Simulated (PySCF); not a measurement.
Gas-phase reaction: B(CH₃)₃ + CH₃C(CH₃)₂CH₃ → BH + 4 C₂H₅

Computed with PySCF and rigid-rotor harmonic-oscillator thermochemistry at 1 bar. † marks an energy on the PBE0/def2-TZVP geometry and frequencies; other levels use their own. 6-31G* has spherical d functions here. Open shells (unrestricted): C₂H₅ (multiplicity 2); the rest are closed-shell singlets.

PBE0/def2-TZVP gives ΔH°(298 K) = 1190 kJ.

**Question.** What do M06-2X/def2-TZVP†, HF/6-31G*, PBE0/def2-SVP† give?

**Answer.** M06-2X/def2-TZVP†: 1217 kJ; HF/6-31G*: 908 kJ; PBE0/def2-SVP†: 1222 kJ. For scale, ΔH°(298 K) is 1190 kJ at this level, 1221 kJ at ωB97M-V/def2-TZVP†, and runs from 885 to 1410 kJ over the 17 levels computed († marks an energy on the PBE0/def2-TZVP geometry).
